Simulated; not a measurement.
**Identify the compound from its spectrum**

Method: LDA, independent particles, without spin-orbit coupling, line width 0.05 eV (Gaussian); metals get a typed carrier damping. The response is along the first axis of the cell.

```tsv
E (eV)	absorbance (%)
0.00	0.00
0.25	0.00
0.50	0.00
0.75	0.00
1.00	0.00
1.25	0.00
1.50	0.00
1.75	0.56
2.00	4.20
2.25	4.11
2.50	4.26
2.75	18.78
3.00	25.45
3.25	15.90
3.50	11.81
3.75	8.42
4.00	20.73
4.25	15.18
4.50	19.23
4.75	17.39
5.00	15.65
5.25	14.77
5.50	17.03
5.75	13.87
6.00	14.88
6.25	13.32
6.50	20.28
6.75	15.79
7.00	12.71
7.25	18.55
7.50	8.96
7.75	6.98
8.00	11.25
8.25	9.92
8.50	12.66
8.75	8.02
9.00	9.28
9.25	9.97
9.50	12.48
9.75	10.42
10.00	12.91
10.25	14.60
10.50	9.79
10.75	12.52
11.00	12.99
11.25	17.07
11.50	10.99
11.75	9.30
12.00	11.71
```

**Question.** All candidates were run at this level. Which one is shown?
A. CdH2S2 sheet (P-3m1)
B. WS2 sheet (P-6m2)
C. CdHSCl sheet (P3m1)
D. TaSF3 sheet (Pmmm)

**Answer.** B. WS2 sheet (P-6m2): least direct gap 1.79 eV, static polarisability 6.75 Å, strongest peak along the first axis at 3.05 eV. The others: CdH2S2 sheet (P-3m1), least direct gap 2.33 eV, static polarisability 2.12 Å, strongest peak along the first axis at 5.05 eV; CdHSCl sheet (P3m1), least direct gap 2.58 eV, static polarisability 1.76 Å, strongest peak along the first axis at 5.51 eV; TaSF3 sheet (Pmmm), least direct gap 0.35 eV, static polarisability 1.24 Å, strongest peak along the first axis at 8.36 eV.

Note: cells built here by substitution need not match a known phase.

Measured cost of this study's runs, whether or not they are used above (cutoff 420 eV), on shared hosts:

| run | level | formula | atoms | k-mesh | dense mesh | hardware | wall time |
| --- | --- | --- | --- | --- | --- | --- | --- |
| cell relaxation | PBE | WS2 | 3 | 9×9×1 | – | 4 threads of Arm Neoverse V2 | 8.1 s |
| SCF and bands | PBE | WS2 | 3 | 10×10×1 | – | 4 threads of Arm Neoverse V2 | 3.8 s |
| SCF and optical response | LDA | WS2 | 3 | 10×10×1 | 18×18×1 | 4 threads of Arm Neoverse V2 | 31 s |
| cell relaxation | PBE | CdH2S2 | 5 | 7×7×1 | – | 4 threads of Intel Xeon Platinum 8488C (Sapphire Rapids) | 16 s |
| SCF and bands | PBE | CdH2S2 | 5 | 7×7×1 | – | 4 threads of Intel Xeon Platinum 8488C (Sapphire Rapids) | 3.3 s |
| SCF and optical response | LDA | CdH2S2 | 5 | 7×7×1 | 12×12×1 | 4 threads of Intel Xeon Platinum 8488C (Sapphire Rapids) | 15 s |
| SCF and bands | PBE | CdHSCl | 4 | 8×8×1 | – | 4 threads of Arm Neoverse V2 | 12 s |
| SCF and optical response | LDA | CdHSCl | 4 | 8×8×1 | 15×15×1 | 4 threads of Arm Neoverse V2 | 96 s |
| cell relaxation | PBE | TaSF3 | 5 | 9×9×1 | – | 4 threads of Intel Xeon 6975P-C (Granite Rapids) | 42 s |
| SCF and bands | PBE | TaSF3 | 5 | 9×9×1 | – | 4 threads of Intel Xeon 6975P-C (Granite Rapids) | 5.8 s |
| SCF and optical response | LDA | TaSF3 | 5 | 9×9×1 | 12×12×1 | 4 threads of Intel Xeon 6975P-C (Granite Rapids) | 45 s |

[Logs are printed without paths, hosts, clocks, repeated set-up lines and the standing remarks that a program may print on its own settings, such as how far it seeks lower states.]
